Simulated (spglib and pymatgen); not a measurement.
## CaO$_{2}$: one structure

The cell below is in an arbitrary setting: basis, origin, orientation and order of atoms are not standard.

```
CaO2
1.0
   -4.57217     1.55647     4.66538
   -4.84516    -1.61533     5.45603
    3.61602     0.98200    -1.61658
Ca O
1 2
Direct
  0.39658   0.55932   0.19015
  0.78453   0.55932   0.19015
  0.00863   0.55932   0.19015
```

Q: What is the symmetry of this crystal? Give space group, standard cell and sites.

A: Tetragonal, point group 4/mmm, Pearson symbol tI6; the primitive cell holds 3 atoms. Sites, in one of the equivalent choices of origin:

Space group I4/mmm (No. 139); a = b = 3.2802 Å, c = 6.7151 Å, α = β = γ = 90.00°

```tsv
atom	site	symmetry	x	y	z
Ca	2b	4/mmm	0.0000	0.0000	0.5000
O	4e	4mm	0.0000	0.0000	0.1120
```

Coordinates from mp-634859 of the Materials Project (computed, not measured). By spglib and pymatgen, symprec 0.01 Å.
